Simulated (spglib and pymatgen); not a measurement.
ErIn2Sn in P4/mmm

```cif
data_ErIn2Sn
_chemical_formula_sum 'Er1 In2 Sn1'
_space_group_name_H-M_alt 'P4/mmm'
_space_group_IT_number 123
_space_group_name_Hall '-P 4 2'
_cell_length_a 4.52117
_cell_length_b 4.52117
_cell_length_c 4.80889
_cell_angle_alpha 90.000
_cell_angle_beta 90.000
_cell_angle_gamma 90.000
loop_
_atom_site_label
_atom_site_type_symbol
_atom_site_symmetry_multiplicity
_atom_site_Wyckoff_symbol
_atom_site_fract_x
_atom_site_fract_y
_atom_site_fract_z
_atom_site_occupancy
Er1 Er 1 a 0.00000 0.00000 0.00000 1
In1 In 2 e 0.00000 0.50000 0.50000 1
Sn1 Sn 1 c 0.50000 0.50000 0.00000 1
```

Question: How many optical modes are there at Γ, of which symmetry, and which show in IR and Raman spectra?

Answer: Point group 4/mmm, 4 atoms in the primitive cell, 12 modes. Γ = 3A2u + B2u + 4Eu. Acoustic: A2u + Eu. IR active: 2A2u + 3Eu. Raman active: none. Silent: B2u. (Labels as in phonopy's character tables, standard setting.)

The structure is the DFT-relaxed one (GGA, GGA+U or r2SCAN) of Materials Project entry mp-1225483. Worked out with spglib and pymatgen to 0.01 Å.
